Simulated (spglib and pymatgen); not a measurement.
# Ce4(FeB2)3 in R-3m

Space group R-3m, hexagonal axes (No. 166); a = b = 5.2638 Å, c = 21.6193 Å, α = β = 90.00°, γ = 120.00°

```json
[
 {"atom": "Ce", "site": "6c", "symmetry": "3m", "x": "0.0000", "y": "0.0000", "z": "0.2629"},
 {"atom": "Ce", "site": "6c", "symmetry": "3m", "x": "0.0000", "y": "0.0000", "z": "0.4036"},
 {"atom": "Fe", "site": "3a", "symmetry": "-3m", "x": "0.0000", "y": "0.0000", "z": "0.0000"},
 {"atom": "Fe", "site": "6c", "symmetry": "3m", "x": "0.0000", "y": "0.0000", "z": "0.1140"},
 {"atom": "B", "site": "18g", "symmetry": ".2", "x": "0.3310", "y": "0.3310", "z": "0.5000"}
]
```

List all atoms of the conventional cell.

39 atoms, in fractional coordinates:

| atom | x | y | z |
|---|---|---|---|
| Ce | 0.0000 | 0.0000 | 0.2629 |
| Ce | 0.0000 | 0.0000 | 0.7371 |
| Ce | 0.3333 | 0.6667 | 0.4038 |
| Ce | 0.3333 | 0.6667 | 0.9296 |
| Ce | 0.6667 | 0.3333 | 0.0704 |
| Ce | 0.6667 | 0.3333 | 0.5962 |
| Ce | 0.0000 | 0.0000 | 0.4036 |
| Ce | 0.0000 | 0.0000 | 0.5964 |
| Ce | 0.3333 | 0.6667 | 0.0703 |
| Ce | 0.3333 | 0.6667 | 0.2631 |
| Ce | 0.6667 | 0.3333 | 0.7369 |
| Ce | 0.6667 | 0.3333 | 0.9297 |
| Fe | 0.0000 | 0.0000 | 0.0000 |
| Fe | 0.3333 | 0.6667 | 0.6667 |
| Fe | 0.6667 | 0.3333 | 0.3333 |
| Fe | 0.0000 | 0.0000 | 0.1140 |
| Fe | 0.0000 | 0.0000 | 0.8860 |
| Fe | 0.3333 | 0.6667 | 0.5527 |
| Fe | 0.3333 | 0.6667 | 0.7807 |
| Fe | 0.6667 | 0.3333 | 0.2193 |
| Fe | 0.6667 | 0.3333 | 0.4473 |
| B | 0.0000 | 0.3310 | 0.5000 |
| B | 0.0000 | 0.6690 | 0.5000 |
| B | 0.0023 | 0.3357 | 0.1667 |
| B | 0.0023 | 0.6667 | 0.1667 |
| B | 0.3310 | 0.0000 | 0.5000 |
| B | 0.3310 | 0.3310 | 0.5000 |
| B | 0.3333 | 0.3357 | 0.1667 |
| B | 0.3333 | 0.9977 | 0.1667 |
| B | 0.3357 | 0.0023 | 0.8333 |
| B | 0.3357 | 0.3333 | 0.8333 |
| B | 0.6643 | 0.6667 | 0.1667 |
| B | 0.6643 | 0.9977 | 0.1667 |
| B | 0.6667 | 0.0023 | 0.8333 |
| B | 0.6667 | 0.6643 | 0.8333 |
| B | 0.6690 | 0.0000 | 0.5000 |
| B | 0.6690 | 0.6690 | 0.5000 |
| B | 0.9977 | 0.3333 | 0.8333 |
| B | 0.9977 | 0.6643 | 0.8333 |

Structure: Materials Project mp-1104452, relaxed with DFT. Worked out with spglib and pymatgen to 0.01 Å.
